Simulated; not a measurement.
Output of an unnamed-code run (abridged):

```
WARN basis.ecutwfc = 420 eV, the default
WARN dft: RAYON_NUM_THREADS=1 ignored (pool sized by the plan → 1); use --threads N
Pseudopotentials: kind: paw
Pseudopotential: Zr, paw, valence charge 12
Pseudopotential: Br, paw, valence charge 7
Pseudopotential: N, paw, valence charge 5
Crystal: 6 atoms, lattice volume = 134.531 Å³
Basis set: ecut = 420 eV, 2623 PW (Γ), exchange–correlation on 50×60×128 points (8 copies of the dense FFT grid, shifted against one another)
Bands: 30, of which v1, the nominal top of the filled ones, is band 24 counted from 1 (23 counted from 0)
Symmetry: 1 space group operations
Space group: P1 (ITA 1), of the structure as read, at distance tolerance 5.1e-5 Å
k-points: 22 of 40 (time reversal used)
PAW frozen core: Zr, regenerated for the run's functional, and the local potential with it
PAW frozen core: Br, regenerated for the run's functional, and the local potential with it
PAW frozen core: N, regenerated for the run's functional, and the local potential with it
Initial density: superposition of atomic densities (chi_scale 0.1, normalization cell, long waves kept (reshape's long-wave potential 0.81 eV rms))
Initial wavefunctions: pseudopotential atomic-orbital guess
Eigensolver: davidson
Functional: x = pbesol(κ = 0.804, μ = 0.12345679012345678), c = pbesol(β = 0.046)
SCF iter   1: F=—  HF=-14514.101477 eV  |F-HF|=—  |Δ(HF+E_count)|=         —  Δρ=1.54e-1  dr2=2.22e2  ethr=3.10e-3  ⟨swp⟩=5.0  Hψ=2688  notcnv=0  defer=65
all-band conjugate gradients solve this SCF's bands
WARN: iter 1: σ=0 fill of 24 bands saw a band overlap (occupied 5.8433 eV > unoccupied 5.3497 eV) — on an unconverged iterate often a transient of an (band_overlap_at_count)
preconditioner: auto → Resta (q_TF=auto, 2.298 Å⁻¹)
SCF iter   2: F=—  HF=-14499.399798 eV  |F-HF|=—  |Δ(HF+E_count)|=    1.47e1  Δρ=6.10e-2  dr2=6.16e0  ethr=3.10e-3  ⟨swp⟩=4.0  Hψ=1884  notcnv=0  defer=43
SCF iter   3: F=—  HF=-14497.809386 eV  |F-HF|=—  |Δ(HF+E_count)|=    1.59e0  Δρ=3.29e-2  dr2=1.80e0  ethr=3.10e-3  ⟨swp⟩=2.3  Hψ=1266  notcnv=0  defer=56
SCF iter   4: F=—  HF=-14497.300854 eV  |F-HF|=—  |Δ(HF+E_count)|=   5.09e-1  Δρ=8.20e-3  dr2=2.80e-1  ethr=3.10e-3  ⟨swp⟩=2.5  Hψ=1293  notcnv=0  defer=71
SCF iter   5: F=—  HF=-14497.277567 eV  |F-HF|=—  |Δ(HF+E_count)|=   2.33e-2  Δρ=6.04e-3  dr2=1.21e-1  ethr=5.83e-4  ⟨swp⟩=2.1  Hψ=965  notcnv=0  defer=88
SCF iter   6: F=—  HF=-14497.263204 eV  |F-HF|=—  |Δ(HF+E_count)|=   1.44e-2  Δρ=1.87e-3  dr2=2.21e-2  ethr=2.52e-4  ⟨swp⟩=2.0  Hψ=934  notcnv=0  defer=86
SCF iter   7: F=—  HF=-14497.261408 eV  |F-HF|=—  |Δ(HF+E_count)|=   1.80e-3  Δρ=7.29e-4  dr2=4.36e-3  ethr=4.61e-5  ⟨swp⟩=2.3  Hψ=875  notcnv=0  defer=88
SCF iter   8: F=—  HF=-14497.260965 eV  |F-HF|=—  |Δ(HF+E_count)|=   4.43e-4  Δρ=3.63e-4  dr2=7.27e-4  ethr=9.09e-6  ⟨swp⟩=2.0  Hψ=819  notcnv=0  defer=88
SCF iter   9: F=—  HF=-14497.260904 eV  |F-HF|=—  |Δ(HF+E_count)|=   6.08e-5  Δρ=2.25e-4  dr2=2.37e-4  ethr=1.51e-6  ⟨swp⟩=2.0  Hψ=881  notcnv=0  defer=88
SCF iter  10: F=—  HF=-14497.260859 eV  |F-HF|=—  |Δ(HF+E_count)|=   4.46e-5  Δρ=6.48e-5  dr2=7.54e-6  ethr=4.95e-7  ⟨swp⟩=2.0  Hψ=902  notcnv=0  defer=87
SCF iter  11: F=—  HF=-14497.260887 eV  |F-HF|=—  |Δ(HF+E_count)|=   2.80e-5  Δρ=1.65e-5  dr2=5.21e-7  ethr=1.57e-8  ⟨swp⟩=2.0  Hψ=938  notcnv=0  defer=42
SCF iter  12: F=-14497.260888 eV  HF=-14497.260888 eV  |F-HF|=2.66e-8  |Δ(HF+E_count)|=   7.39e-7  Δρ=3.68e-6  dr2=3.57e-8  ethr=2.08e-10  ⟨swp⟩=13.4  Hψ=4066  notcnv=0
SCF 1 converged in 12 iterations: F = -14497.260888 eV  dr2 = 3.57e-8
SCF converged after 12 iterations
Free energy (F): -14497.260888 eV
Harris-Foulkes:  -14497.260888 eV  (|F-HF|=2.66e-8)
Internal energy: -14497.260888 eV  (E = F + TS)
E sigma→0 (E₀):  -14497.260888 eV
Fermi energy:    5.631402 eV
--- Per-component energies (eV) ---
  E_band       = -396.466421
  E_kinetic    = 1150.410913
  E_local      = -4664.874689  (includes V_loc(G=0)·N_el)
  E_nonlocal   = 323.359316
  E_hartree    = 1884.341594
  E_xc         = -815.474285
  E_vxc        = -733.400446  (∫ρ·V_xc dr)
  E_paw        = -10602.755171  (= ΣΔE_a)
  E_vpaw       = -240.651249  (= ΣTr[D̂ρ^β])
  E_aug_tail   = 0.001632  (compensation charges beyond the density's cutoff)
  E_ewald      = -1772.842379
  E_core_change = 0.572181  (= ΣΔE_core)
  E_smearing   = -0.000000  (= −TS)
  E_closure    = -0.000000  (closes the sum)
  Σ components = -14497.260888   (vs F -14497.260888, Δ=0.00e0)
--- Forces (eV/Å), atoms counted from 1 ---
  atom   1  Zr     0.50065220     0.66960731     0.99488124
  atom   2  Zr     0.24772856    -0.26650429     0.60459389
  atom   3  Br     0.14699429     0.07217958     0.14565631
  atom   4  Br     0.03249364    -0.09316297    -0.66071984
  atom   5  N      0.37588086     0.36245470    -0.54896503
  atom   6  N     -1.30374820    -0.74457373    -0.53553612
  max |Σ_I F_I| component: 8.96e-5 eV/Å
--- Stress (GPa, compression-positive) ---
       -2.334575      -0.065245       0.443920
       -0.065245      -1.284330       0.791587
        0.443920       0.791587      -2.506253
  P = ⅓ Tr σ = -2.0417 GPa (-20.417 kbar)
  The stress holds the Pulay correction. Without it, at fixed plane waves, as pw.x and ABINIT print it: P = -2.1247 GPa
--- Band table (eV; the first three rows and the last of 22) ---
  k-point 0: bands = ["-42.5840", "-42.3469", "-20.8734", "-20.7934", "-20.6585", "-20.4936", "-20.3742", "-20.3300", "-8.5463", "-8.0714", "-7.4181", "-7.0799", "1.4071", "2.0943", "2.1840", "2.2963", "3.4962", "3.6272", "4.1870", "4.3028", [...]
  k-point 1: bands = ["-42.5839", "-42.3469", "-20.8734", "-20.7934", "-20.6585", "-20.4936", "-20.3742", "-20.3300", "-8.5088", "-8.1415", "-7.3792", "-7.0848", "1.2948", "2.1564", "2.1888", "2.4856", "3.5177", "3.5599", "4.0842", "4.1361", [...]
  k-point 2: bands = ["-42.5776", "-42.3506", "-20.9195", "-20.8925", "-20.6228", "-20.4468", "-20.3941", "-20.3538", "-8.4530", "-8.0217", "-7.0893", "-6.7600", "1.2690", "2.0801", "2.2018", "2.4158", "3.0638", "3.4018", "3.7122", "4.1061", [...]
  k-point 21: bands = ["-42.5604", "-42.3430", "-20.9887", "-20.9573", "-20.7299", "-20.5246", "-20.4287", "-20.3887", "-8.1446", "-7.7319", "-6.7587", "-6.6101", "1.5625", "1.8649", "2.3739", "2.5983", "2.7669", "2.9834", "3.1762", "3.8049", [...]
```

The structure:

```
CELL_PARAMETERS angstrom
      3.61974     0.00000     0.00000
      0.00000     4.11929     0.00000
      0.00000     0.00000     9.02239
ATOMIC_POSITIONS crystal
  Zr 0.99452 0.48775 0.09433
  Zr 0.49275 0.00589 0.89976
  Br 0.98100 0.98537 0.66943
  Br 0.50911 0.51379 0.33459
  N  0.99881 0.99624 0.03194
  N  0.52381 0.51095 0.96995
```

Write an input that gives this output.

Other spellings and defaults could give the same log, and not every line can be read from it. The input that was run (DFT, PBEsol, plane waves, PAW files made with PBE):

Input for the unnamed code:
```yaml
# ZrBrN
crystal:
  lattice:
    - [3.61974000, 0.00000000, 0.00000000]
    - [0.00000000, 4.11929000, 0.00000000]
    - [0.00000000, 0.00000000, 9.02239000]
  atoms:
    - { symbol: Zr, position: [-0.00548000, 0.48775100, 0.09433200] }
    - { symbol: Zr, position: [0.49275500, 0.00589100, 0.89975600] }
    - { symbol: Br, position: [-0.01899800, -0.01462500, 0.66943400] }
    - { symbol: Br, position: [0.50911000, 0.51378700, 0.33459300] }
    - { symbol: N, position: [-0.00119400, -0.00375500, 0.03194000] }
    - { symbol: N, position: [0.52380700, 0.51095000, 0.96994600] }
kpoints:
  mp_grid:
    grid: [5, 4, 2]
hamiltonian:
  xc: pbesol
  pseudopotentials:
    paw: { folder: ./paw }
    kind: paw
scf:
  occupations:
    method: fixed
output:
  forces: true
  eigenvalues: true
  stress: true
```

The starting cell comes from a database of computed structures (which also holds hypothetical and non-ambient phases and stackings), without a prior relaxation at this level. Its atoms were displaced at random from the sites of space group no. 59. Forces in this geometry exceed 1 eV/Å. The unnamed code's pressure includes its estimate of the finite-basis (Pulay) stress.

The unnamed code is a quantum-chemistry and plane-wave program.
